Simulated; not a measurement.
# Preparing Li4ZrO4 (Cmcm) as a host crystal, part 4 of 4

Aim: the runs on the perfect crystal Li4ZrO4 (Cmcm) that a defect calculation needs first.

Plane-wave PAW DFT, PBEsol; relaxation of the host's cell and atoms; PAW set soft_1 (the session's first sound run).

So far. Step 3 (Dielectric tensors of the host): The principal values of the electronic dielectric tensor are 3.22, 3.39 and 3.42. The principal values of the static dielectric tensor are 7.48, 7.82 and 8.13.

## (7) Defect free supercell relaxed from displaced atoms

This step: plane-wave PAW DFT, PBEsol; relaxation of the defect-free supercell from random displacements, a test of the host's stability; PAW set soft_1.

pristine.rattled/input.yaml

```yaml
crystal:
  lattice:
    - [0.0, 7.3119152029, 6.3715415777]
    - [8.1557743285, 0.0, 6.3715415777]
    - [8.1557743285, 7.3119152029, 0.0]
  atoms:
    - { symbol: Li, position: [0.0781840983, 0.9218159017, 0.4218159017] }
    - { symbol: Li, position: [0.0781840983, 0.9218159017, 0.9218159017] }
    - { symbol: Li, position: [0.5781840983, 0.4218159017, 0.4218159017] }
    - { symbol: Li, position: [0.5781840983, 0.4218159017, 0.9218159017] }
    - { symbol: Li, position: [0.3281840983, 0.1718159017, 0.1718159017] }
    - { symbol: Li, position: [0.3281840983, 0.1718159017, 0.6718159017] }
    - { symbol: Li, position: [0.8281840983, 0.6718159017, 0.1718159017] }
    - { symbol: Li, position: [0.8281840983, 0.6718159017, 0.6718159017] }
    - { symbol: Li, position: [0.4250669789, 0.8249330211, 0.3179324006] }
    - { symbol: Li, position: [0.4250669789, 0.8249330211, 0.8179324006] }
    - { symbol: Li, position: [0.9250669789, 0.3249330211, 0.3179324006] }
    - { symbol: Li, position: [0.9250669789, 0.3249330211, 0.8179324006] }
    - { symbol: Li, position: [0.4320675994, 0.3179324006, 0.3249330211] }
    - { symbol: Li, position: [0.4320675994, 0.3179324006, 0.8249330211] }
    - { symbol: Li, position: [0.9320675994, 0.8179324006, 0.3249330211] }
    - { symbol: Li, position: [0.9320675994, 0.8179324006, 0.8249330211] }
    - { symbol: Li, position: [0.0679324006, 0.1820675994, 0.1750669789] }
    - { symbol: Li, position: [0.0679324006, 0.1820675994, 0.6750669789] }
    - { symbol: Li, position: [0.5679324006, 0.6820675994, 0.1750669789] }
    - { symbol: Li, position: [0.5679324006, 0.6820675994, 0.6750669789] }
    - { symbol: Li, position: [0.0749330211, 0.6750669789, 0.1820675994] }
    - { symbol: Li, position: [0.0749330211, 0.6750669789, 0.6820675994] }
    - { symbol: Li, position: [0.5749330211, 0.1750669789, 0.1820675994] }
    - { symbol: Li, position: [0.5749330211, 0.1750669789, 0.6820675994] }
    - { symbol: Li, position: [0.4218159017, 0.5781840983, 0.0781840983] }
    - { symbol: Li, position: [0.4218159017, 0.5781840983, 0.5781840983] }
    - { symbol: Li, position: [0.9218159017, 0.0781840983, 0.0781840983] }
    - { symbol: Li, position: [0.9218159017, 0.0781840983, 0.5781840983] }
    - { symbol: Li, position: [0.1718159017, 0.3281840983, 0.3281840983] }
    - { symbol: Li, position: [0.1718159017, 0.3281840983, 0.8281840983] }
    - { symbol: Li, position: [0.6718159017, 0.8281840983, 0.3281840983] }
    - { symbol: Li, position: [0.6718159017, 0.8281840983, 0.8281840983] }
    - { symbol: Zr, position: [0.2011450127, 0.5488549873, 0.4511450127] }
    - { symbol: Zr, position: [0.2011450127, 0.5488549873, 0.9511450127] }
    - { symbol: Zr, position: [0.7011450127, 0.0488549873, 0.4511450127] }
    - { symbol: Zr, position: [0.7011450127, 0.0488549873, 0.9511450127] }
    - { symbol: Zr, position: [0.2988549873, 0.9511450127, 0.0488549873] }
    - { symbol: Zr, position: [0.2988549873, 0.9511450127, 0.5488549873] }
    - { symbol: Zr, position: [0.7988549873, 0.4511450127, 0.0488549873] }
    - { symbol: Zr, position: [0.7988549873, 0.4511450127, 0.5488549873] }
    - { symbol: O, position: [0.2613424094, 0.9886575906, 0.2215320158] }
    - { symbol: O, position: [0.2613424094, 0.9886575906, 0.7215320158] }
    - { symbol: O, position: [0.7613424094, 0.4886575906, 0.2215320158] }
    - { symbol: O, position: [0.7613424094, 0.4886575906, 0.7215320158] }
    - { symbol: O, position: [0.0284679842, 0.7215320158, 0.4886575906] }
    - { symbol: O, position: [0.0284679842, 0.7215320158, 0.9886575906] }
    - { symbol: O, position: [0.5284679842, 0.2215320158, 0.4886575906] }
    - { symbol: O, position: [0.5284679842, 0.2215320158, 0.9886575906] }
    - { symbol: O, position: [0.357298876, 0.1535740583, 0.3464259417] }
    - { symbol: O, position: [0.357298876, 0.1535740583, 0.8464259417] }
    - { symbol: O, position: [0.857298876, 0.6535740583, 0.3464259417] }
    - { symbol: O, position: [0.857298876, 0.6535740583, 0.8464259417] }
    - { symbol: O, position: [0.0964259417, 0.892701124, 0.107298876] }
    - { symbol: O, position: [0.0964259417, 0.892701124, 0.607298876] }
    - { symbol: O, position: [0.5964259417, 0.392701124, 0.107298876] }
    - { symbol: O, position: [0.5964259417, 0.392701124, 0.607298876] }
    - { symbol: O, position: [0.4035740583, 0.607298876, 0.392701124] }
    - { symbol: O, position: [0.4035740583, 0.607298876, 0.892701124] }
    - { symbol: O, position: [0.9035740583, 0.107298876, 0.392701124] }
    - { symbol: O, position: [0.9035740583, 0.107298876, 0.892701124] }
    - { symbol: O, position: [0.142701124, 0.3464259417, 0.1535740583] }
    - { symbol: O, position: [0.142701124, 0.3464259417, 0.6535740583] }
    - { symbol: O, position: [0.642701124, 0.8464259417, 0.1535740583] }
    - { symbol: O, position: [0.642701124, 0.8464259417, 0.6535740583] }
    - { symbol: O, position: [0.4715320158, 0.7784679842, 0.0113424094] }
    - { symbol: O, position: [0.4715320158, 0.7784679842, 0.5113424094] }
    - { symbol: O, position: [0.9715320158, 0.2784679842, 0.0113424094] }
    - { symbol: O, position: [0.9715320158, 0.2784679842, 0.5113424094] }
    - { symbol: O, position: [0.2386575906, 0.5113424094, 0.2784679842] }
    - { symbol: O, position: [0.2386575906, 0.5113424094, 0.7784679842] }
    - { symbol: O, position: [0.7386575906, 0.0113424094, 0.2784679842] }
    - { symbol: O, position: [0.7386575906, 0.0113424094, 0.7784679842] }
basis:
  ecutwfc: 420
  xc_grid: 2
hamiltonian:
  xc: pbesol
  pseudopotentials: { kind: paw, paw: { folder: soft_1 }, xc_functional: pbe }
kpoints:
  mp_grid: { grid: [1, 1, 1], shift: [0.25, 0.25, 0.25] }
scf:
  occupations: { method: fermi_dirac, width: 0.01 }
  max_iter: 80
output:
  forces: true
relax:
  f_tol: 0.01
  max_steps: 120
  random_displacement: { amplitude: 0.08, seed: 5034 }
checkpoint:
  write: "../pristine.rattled.run"
  compress: false
  write_wavefunctions: false
  write_every: 100000
```

Launch:

```console
$ dft run input.yaml --threads 4 --pin off --max-ram 7536MiB --backend cpu --events-out ev --progress --plain --runs-dir out
```

Numbers of over 12 decimals in the logs are rounded to 6 here.

Output:

```text
[...]
Crystal: 72 atoms, lattice volume = 759.925 Å³
Basis set: ecut = 420 eV, 14871 PW (Γ), exchange–correlation on 144×144×150 points (8 copies of the dense FFT grid, shifted against one another)
Bands: 264, of which v1, the nominal top of the filled ones, is band 192 counted from 1 (191 counted from 0)
Symmetry: 1 space group operations
k-points: 1
[...]
SCF iter   1: F=—  HF=-57568.064453 eV  |F-HF|=—  |Δ(HF+E_count)|=         —  Δρ=5.48e-2  dr2=2.35e1  ethr=3.10e-3  ⟨swp⟩=6.0  Hψ=1028  notcnv=0  defer=40
[...]
SCF iter   7: F=-57563.539767 eV  HF=-57563.539767 eV  |F-HF|=8.96e-9  |Δ(HF+E_count)|=   1.38e-5  Δρ=1.33e-5  dr2=1.38e-6  ethr=6.51e-10  ⟨swp⟩=4.0  Hψ=691  notcnv=0
SCF 1 converged in 7 iterations: F = -57563.539767 eV  dr2 = 1.38e-6
[...]
relax step   1: F+E_penalty+E_count = -57563.53976729 eV  Δ(F+E_penalty+E_count) = +0.000e0 eV  max|allowed force component| = 3.474e0 eV/Å  Δτ_max = 0.0000 Å  (7 SCF iters, dr2 threshold 2.50e-6 eV, accepted)
[...]
relax step   2: F+E_penalty+E_count = -57565.53824698 eV  Δ(F+E_penalty+E_count) = -1.998e0 eV  max|allowed force component| = 6.690e-1 eV/Å  Δτ_max = 0.1151 Å  (6 SCF iters, dr2 threshold 1.00e-4 eV, accepted)
relax step   3: F+E_penalty+E_count = -57565.99702750 eV  Δ(F+E_penalty+E_count) = -4.588e-1 eV  max|allowed force component| = 5.645e-2 eV/Å  Δτ_max = 0.0860 Å  (6 SCF iters, dr2 threshold 2.80e-5 eV, accepted)
relax step   4: F+E_penalty+E_count = -57566.00122518 eV  Δ(F+E_penalty+E_count) = -4.198e-3 eV  max|allowed force component| = 1.685e-2 eV/Å  Δτ_max = 0.0118 Å  (6 SCF iters, dr2 threshold 1.99e-7 eV, accepted)
SCF iter   1: F=—  HF=-57566.001801 eV  |F-HF|=—  |Δ(HF+E_count)|=         —  Δρ=1.64e-4  dr2=1.49e-4  ethr=1.30e-7  ⟨swp⟩=2.0  Hψ=446  notcnv=0  defer=65
[...]
SCF iter   6: F=-57566.001292 eV  HF=-57566.001292 eV  |F-HF|=2.18e-11  |Δ(HF+E_count)|=  4.51e-10  Δρ=1.19e-7  dr2=9.89e-11  ethr=1.00e-12  ⟨swp⟩=1.0  Hψ=655  notcnv=0
SCF 5 converged in 6 iterations: F = -57566.001292 eV  dr2 = 9.89e-11
relax step   5: F+E_penalty+E_count = -57566.00129191 eV  Δ(F+E_penalty+E_count) = -6.672e-5 eV  max|allowed force component| = 3.355e-3 eV/Å  Δτ_max = 0.0012 Å  (6 SCF iters, accepted)
SCF converged after 6 iterations
Free energy (F): -57566.001292 eV
[...]
Internal energy: -57566.001292 eV  (E = F + TS)
E sigma→0 (E₀):  -57566.001292 eV
Fermi energy:    6.645970 eV
[...]
--- Forces (eV/Å), atoms counted from 1 ---
  atom   1  Li     0.00016239    -0.00068041     0.00047662
  atom   2  Li    -0.00004352    -0.00088597     0.00107170
  atom   3  Li     0.00021102    -0.00080569     0.00048612
  atom   4  Li     0.00004249    -0.00073228     0.00023237
  atom   5  Li    -0.00022371    -0.00171566    -0.00043731
  atom   6  Li     0.00002115    -0.00074375    -0.00044838
  atom   7  Li     0.00000884    -0.00066372    -0.00036188
  atom   8  Li    -0.00018757    -0.00112100    -0.00069704
  atom   9  Li    -0.00136150    -0.00046109    -0.00032448
  atom  10  Li    -0.00134165     0.00007721     0.00000087
  atom  11  Li    -0.00141301    -0.00088200     0.00045626
  atom  12  Li    -0.00065537    -0.00075332     0.00031196
  atom  13  Li     0.00121290     0.00014015     0.00026132
  atom  14  Li     0.00114952     0.00019407     0.00003851
  atom  15  Li     0.00154965     0.00019430     0.00011814
  atom  16  Li     0.00103390     0.00012772     0.00027095
  atom  17  Li    -0.00042665    -0.00042254    -0.00026008
  atom  18  Li    -0.00138316    -0.00050150    -0.00034780
  atom  19  Li    -0.00104133     0.00006465    -0.00025233
  atom  20  Li    -0.00055310     0.00043174     0.00011691
  atom  21  Li     0.00116634     0.00032664    -0.00024938
  atom  22  Li     0.00108705     0.00000138    -0.00028332
  atom  23  Li     0.00071784     0.00025127     0.00066842
  atom  24  Li     0.00124274     0.00073401    -0.00040421
  atom  25  Li    -0.00027289     0.00115406    -0.00064555
  atom  26  Li     0.00016136     0.00085027    -0.00086711
  atom  27  Li    -0.00017906     0.00106892    -0.00063557
  atom  28  Li    -0.00087577     0.00095570    -0.00074759
  atom  29  Li    -0.00004487     0.00035767     0.00070201
  atom  30  Li     0.00044812     0.00120674     0.00041999
  atom  31  Li     0.00033087     0.00081050     0.00082549
  atom  32  Li    -0.00015498     0.00099403     0.00071251
  atom  33  Zr    -0.00195280     0.00096520     0.00123505
  atom  34  Zr    -0.00334278    -0.00032401     0.00090080
  atom  35  Zr    -0.00318375    -0.00007393    -0.00037809
  atom  36  Zr    -0.00199551     0.00009241    -0.00041738
  atom  37  Zr     0.00335453     0.00082704     0.00060435
  atom  38  Zr     0.00286878    -0.00028639     0.00047157
  atom  39  Zr     0.00219078    -0.00033243    -0.00105218
  atom  40  Zr     0.00129937     0.00070026     0.00014364
[...]
atom  61  O     -0.00040084     0.00209992    -0.00098525
  atom  62  O      0.00023434     0.00053923    -0.00031302
  atom  63  O     -0.00024264     0.00011049     0.00020603
  atom  64  O     -0.00000797     0.00093303     0.00075828
  atom  65  O      0.00008142    -0.00227817     0.00083268
  atom  66  O     -0.00040235    -0.00171088     0.00047228
  atom  67  O      0.00048140    -0.00205625     0.00064567
  atom  68  O      0.00093627    -0.00207599     0.00154834
  atom  69  O     -0.00047944    -0.00220959    -0.00068472
  atom  70  O     -0.00058434    -0.00260415     0.00036432
  atom  71  O     -0.00109721    -0.00202595    -0.00006426
  atom  72  O     -0.00077093    -0.00198011    -0.00036722
  max |Σ_I F_I| component: 6.03e-7 eV/Å
--- Relaxed structure (5 steps of the walk, 5 accepted, 0 SCFs on fresh bases) ---
  F+E_penalty+E_count = -57566.00129191 eV   max|allowed force component| = 3.355e-3 eV/Å
  atoms:
    - { symbol: Li, position: [0.077867, 0.921755, 0.422809] }
    - { symbol: Li, position: [0.077845, 0.921737, 0.922819] }
    - { symbol: Li, position: [0.577861, 0.421751, 0.422800] }
    - { symbol: Li, position: [0.577874, 0.421753, 0.922818] }
    - { symbol: Li, position: [0.327779, 0.171725, 0.172888] }
    - { symbol: Li, position: [0.327791, 0.171724, 0.672859] }
    - { symbol: Li, position: [0.827782, 0.671713, 0.172873] }
    - { symbol: Li, position: [0.827775, 0.671721, 0.672887] }
    - { symbol: Li, position: [0.424829, 0.824751, 0.318901] }
    - { symbol: Li, position: [0.424820, 0.824733, 0.818916] }
    - { symbol: Li, position: [0.924829, 0.324699, 0.318953] }
    - { symbol: Li, position: [0.924847, 0.324706, 0.818921] }
    - { symbol: Li, position: [0.431764, 0.317811, 0.326069] }
    - { symbol: Li, position: [0.431751, 0.317817, 0.826056] }
    - { symbol: Li, position: [0.931754, 0.817815, 0.326049] }
    - { symbol: Li, position: [0.931751, 0.817803, 0.826073] }
    - { symbol: Li, position: [0.067538, 0.182022, 0.175932] }
    - { symbol: Li, position: [0.067522, 0.182029, 0.675944] }
    - { symbol: Li, position: [0.567505, 0.682043, 0.175931] }
    - { symbol: Li, position: [0.567501, 0.682023, 0.675939] }
    - { symbol: Li, position: [0.074440, 0.675116, 0.183072] }
    - { symbol: Li, position: [0.074452, 0.675112, 0.683095] }
    - { symbol: Li, position: [0.574418, 0.175109, 0.183115] }
    - { symbol: Li, position: [0.574438, 0.175134, 0.683058] }
    - { symbol: Li, position: [0.421409, 0.578106, 0.079189] }
    - { symbol: Li, position: [0.421404, 0.578100, 0.579177] }
    - { symbol: Li, position: [0.921389, 0.078100, 0.079192] }
    - { symbol: Li, position: [0.921399, 0.078099, 0.579212] }
    - { symbol: Li, position: [0.171481, 0.328115, 0.329150] }
    - { symbol: Li, position: [0.171502, 0.328124, 0.829103] }
    - { symbol: Li, position: [0.671492, 0.828112, 0.329131] }
    - { symbol: Li, position: [0.671468, 0.828122, 0.829142] }
    - { symbol: Zr, position: [0.200665, 0.548935, 0.452164] }
    - { symbol: Zr, position: [0.200706, 0.548901, 0.952193] }
    - { symbol: Zr, position: [0.700708, 0.048892, 0.452198] }
    - { symbol: Zr, position: [0.700679, 0.048925, 0.952176] }
    - { symbol: Zr, position: [0.298560, 0.950940, 0.049805] }
    - { symbol: Zr, position: [0.298586, 0.950930, 0.549826] }
    - { symbol: Zr, position: [0.798596, 0.450919, 0.049824] }
    - { symbol: Zr, position: [0.798569, 0.450933, 0.549827] }
    - { symbol: O, position: [0.260951, 0.988522, 0.222481] }
    - { symbol: O, position: [0.260961, 0.988496, 0.722515] }
    - { symbol: O, position: [0.760969, 0.488479, 0.222516] }
    - { symbol: O, position: [0.760973, 0.488479, 0.722516] }
    - { symbol: O, position: [0.028094, 0.721461, 0.489903] }
    - { symbol: O, position: [0.028128, 0.721424, 0.989902] }
    - { symbol: O, position: [0.528141, 0.221413, 0.489917] }
    - { symbol: O, position: [0.528102, 0.221452, 0.989905] }
    - { symbol: O, position: [0.356885, 0.153538, 0.347570] }
    - { symbol: O, position: [0.356897, 0.153530, 0.847553] }
    - { symbol: O, position: [0.856898, 0.653529, 0.347573] }
    - { symbol: O, position: [0.856881, 0.653530, 0.847579] }
    - { symbol: O, position: [0.095946, 0.892701, 0.108387] }
    - { symbol: O, position: [0.095974, 0.892703, 0.608396] }
    - { symbol: O, position: [0.595961, 0.392707, 0.108406] }
    - { symbol: O, position: [0.595954, 0.392714, 0.608383] }
    - { symbol: O, position: [0.403292, 0.607146, 0.393605] }
    - { symbol: O, position: [0.403323, 0.607134, 0.893624] }
    - { symbol: O, position: [0.903323, 0.107125, 0.393625] }
    - { symbol: O, position: [0.903307, 0.107137, 0.893603] }
    - { symbol: O, position: [0.142361, 0.346325, 0.154443] }
    - { symbol: O, position: [0.142391, 0.346322, 0.654408] }
    - { symbol: O, position: [0.642385, 0.846317, 0.154433] }
    - { symbol: O, position: [0.642358, 0.846298, 0.654449] }
    - { symbol: O, position: [0.471144, 0.778411, 0.012107] }
    - { symbol: O, position: [0.471154, 0.778409, 0.512092] }
    - { symbol: O, position: [0.971171, 0.278396, 0.012083] }
    - { symbol: O, position: [0.971140, 0.278395, 0.512112] }
    - { symbol: O, position: [0.238304, 0.511361, 0.279477] }
    - { symbol: O, position: [0.238313, 0.511332, 0.779510] }
    - { symbol: O, position: [0.738294, 0.011354, 0.279504] }
    - { symbol: O, position: [0.738293, 0.011358, 0.779493] }
```

It took 35 s on 4 threads of Arm Neoverse V2, shared host; peak memory 1.4 GiB.

The steps of the relaxation:

| step | energy less that of the first step (eV) | largest force component (eV/Å) |
| --- | --- | --- |
| 1 | 0.0000 | 3.4743 |
| 2 | -1.9985 | 0.6690 |
| 3 | -2.4573 | 0.0565 |
| 4 | -2.4615 | 0.0168 |
| 5 | -2.4615 | 0.0034 |

The relaxation ends 34 meV an atom lower than the displaced start, with a largest force component of 0.0034 eV/Å.

## (8) Summary of results

- primitive cell vectors, lengths: 5.477, 5.477, 6.372 Å
- electronic dielectric constant: principal values (3.22, 3.39, 3.42)
- static dielectric constant: principal values (7.48, 7.82, 8.13)
- gap on the k-mesh of the response run (PBEsol): 4.40 eV
- supercell relaxed in its symmetry less the displaced and relaxed one: 0.000 eV
- energy an atom at one point at (¼, ¼, ¼) less that on the dense mesh: 0.001 eV

Step 7: The energy fell by 2.462 eV from the randomly displaced start; the atoms end within 0.005 Å of the sites as typed, once the mean shift is taken out. The displaced cell ends within 0.01 eV of the symmetric one relaxed in its symmetry, so no lower structure shows in this supercell. The k-mesh can miss the band edges, so this gap is an upper bound at this level. All at zero temperature.

[Logs are printed without paths, hosts, clocks, repeated set-up lines and the standing remarks that a program may print on its own settings, such as how far it seeks lower states.]

[Hosts, paths, dates, database ids (printed as entryN), source tags and the programs' standing remarks are cut or masked in the printed files.]

[Runs of the host that timed out are not shown.]

[For some hosts the program warned that the k-mesh of the response run may be too coarse for force constants and the static dielectric constant; such warnings are not always shown.]
